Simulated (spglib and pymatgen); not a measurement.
A powder of Eu2(AlAu2)3 is trigonal.

Simulated powder pattern, Cu Kα, λ = 1.54184 Å (kinematic, ideal powder, no thermal factors, no anomalous dispersion; the 18 strongest lines at most, above 1 %, up to 2θ = 90°):

```
2θ (°)  I/Imax (%)
------  ----------
20.94           16
24.21           20
24.22           21
29.21           13
32.22           96
32.49           15
36.69          100
38.29           14
42.60           49
44.44           22
49.62           22
57.45           12
63.25           10
63.27           22
66.07           11
67.40           18
70.13           11
79.27           11
```

What lattice and cell parameters give these lines?

Centring R, a = b = 8.4850 Å, c = 22.0594 Å, α = β = 90.00°, γ = 120.00°. Lines: 20.94° (1 1 -2 0), 24.21° (0006), 24.22° (1 1 -2 3), 29.21° (0 2 -2 4), 32.22° (1 1 -2 6), 32.49° (2 1 -3 1), 36.69° (3 0 -3 0), 38.29° (1 2 -3 5), 42.60° (1 1 -2 9), 44.44° (0 3 -3 6)+(3 0 -3 6), 49.62° (2 2 -4 6), 57.45° (2 2 -4 9), 63.25° (0 3 -3 12)+(3 0 -3 12), 63.27° (1 4 -5 6)+(4 1 -5 6), 66.07° (3 3 -6 0), 67.40° (1 1 -2 15), 70.13° (4 1 -5 9)+(1 4 -5 9), 79.27° (2 2 -4 15). The structure behind the pattern has space group R-3c, hexagonal axes (No. 167); the lines alone need not fix it.

The structure is the DFT-relaxed one (GGA, GGA+U or r2SCAN) of Materials Project entry mp-1190659. Worked out with spglib and pymatgen to 0.01 Å.
